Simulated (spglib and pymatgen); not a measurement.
LiZn3 in P6₃/mmc

```cif
data_Li2Zn6
_chemical_formula_sum 'Li2 Zn6'
_space_group_name_H-M_alt 'P63/mmc'
_space_group_IT_number 194
_space_group_name_Hall '-P 6c 2c'
_cell_length_a 5.41706
_cell_length_b 5.41706
_cell_length_c 4.33683
_cell_angle_alpha 90.000
_cell_angle_beta 90.000
_cell_angle_gamma 120.000
loop_
_atom_site_label
_atom_site_type_symbol
_atom_site_symmetry_multiplicity
_atom_site_Wyckoff_symbol
_atom_site_fract_x
_atom_site_fract_y
_atom_site_fract_z
_atom_site_occupancy
Li1 Li 2 d 0.66667 0.33333 0.25000 1
Zn1 Zn 6 h 0.16745 0.33491 0.25000 1
```

**Question.** How many optical modes are there at Γ, of which symmetry, and which show in IR and Raman spectra?

**Answer.** Point group 6/mmm, 8 atoms in the primitive cell, 24 modes. Γ = A1g + A2g + 2B1g + E1g + 3E2g + 2A2u + B1u + B2u + 3E1u + E2u. Acoustic: A2u + E1u. IR active: A2u + 2E1u. Raman active: A1g + E1g + 3E2g. Silent: A2g + 2B1g + B1u + B2u + E2u. (Labels as in phonopy's character tables, standard setting.)

**Question.** Can this crystal be polar, piezoelectric or chiral, and how many independent tensor components has it?

**Answer.** 
| Property | Result |
|---|---|
| Point group | 6/mmm |
| Centre of inversion | yes |
| Chiral (Sohncke) group | no |
| Spontaneous polarisation | forbidden |
| Dielectric tensor | 2 independent; non-zero ε11, ε22, ε33 |
| Piezoelectric tensor | all zero |
| Elastic tensor | 5 independent; non-zero C11, C12, C13, C22, C23, C33, C44, C55, C66 |

(Cartesian frame: a along x, b in the xy plane; Voigt indices.)

The structure is the DFT-relaxed one (GGA, GGA+U or r2SCAN) of Materials Project entry mp-975799. By spglib and pymatgen, symprec 0.01 Å.
